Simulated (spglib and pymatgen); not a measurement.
```cif
data_Cd8K16S32Sn8
_chemical_formula_sum 'K16 Cd8 Sn8 S32'
_space_group_name_H-M_alt 'C2/c'
_space_group_IT_number 15
_space_group_name_Hall '-C 2yc'
_cell_length_a 11.27489
_cell_length_b 11.21881
_cell_length_c 15.21619
_cell_angle_alpha 90.000
_cell_angle_beta 98.516
_cell_angle_gamma 90.000
loop_
_atom_site_label
_atom_site_type_symbol
_atom_site_symmetry_multiplicity
_atom_site_Wyckoff_symbol
_atom_site_fract_x
_atom_site_fract_y
_atom_site_fract_z
_atom_site_occupancy
K1 K 8 f 0.20900 0.06370 0.61980 1
K2 K 8 f 0.46700 0.18850 0.11730 1
Cd1 Cd 8 f 0.13920 0.05200 0.33950 1
Sn1 Sn 8 f 0.10150 0.30590 0.14990 1
S1 S 8 f 0.04740 0.19370 0.44460 1
S2 S 8 f 0.18660 0.44690 0.05810 1
S3 S 4 e 0.00000 0.08830 0.75000 1
S4 S 8 f 0.25080 0.18760 0.23920 1
S5 S 4 e 0.00000 0.43520 0.25000 1
```

Task: Do the factor-group analysis of the Γ-point phonons.

Result: Point group 2/m, 32 atoms in the primitive cell, 96 modes. Γ = 23Ag + 25Bg + 23Au + 25Bu. Acoustic: Au + 2Bu. IR active: 22Au + 23Bu. Raman active: 23Ag + 25Bg. Silent: none. (Labels as in phonopy's character tables, standard setting.)

Structure: Materials Project mp-1194826, relaxed with DFT. Analysis: spglib and pymatgen, 0.01 Å.
